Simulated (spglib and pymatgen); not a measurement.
**KSn2I5: a form to analyse**

```cif
data_I20K4Sn8
_chemical_formula_sum 'K4 Sn8 I20'
_space_group_name_H-M_alt 'I4/mcm'
_space_group_IT_number 140
_space_group_name_Hall '-I 4 2c'
_cell_length_a 9.01045
_cell_length_b 9.01045
_cell_length_c 16.05142
_cell_angle_alpha 90.000
_cell_angle_beta 90.000
_cell_angle_gamma 90.000
loop_
_atom_site_label
_atom_site_type_symbol
_atom_site_symmetry_multiplicity
_atom_site_Wyckoff_symbol
_atom_site_fract_x
_atom_site_fract_y
_atom_site_fract_z
_atom_site_occupancy
K1 K 4 a 0.00000 0.00000 0.25000 1
Sn1 Sn 8 h 0.32224 0.17776 0.00000 1
I1 I 4 c 0.00000 0.00000 0.00000 1
I2 I 16 l 0.15874 0.34126 0.13544 1
```

Q: With the formal charges K +1, Sn +2, I -1, give the electrostatic site potentials and the Ewald energy per formula unit.

A: Ewald energy -47.60 eV per KSn2I5 (-4593 kJ/mol). Potentials: K (4a) -8.09 V, Sn (8h) -12.36 V, I (4c) 9.26 V, I (16l) 7.10 V (zero of potential: the cell average). This is the point-charge term alone, without repulsion, polarisation or covalency.

Structure: Materials Project mp-23534, relaxed with DFT. Analysis: spglib and pymatgen, 0.01 Å.
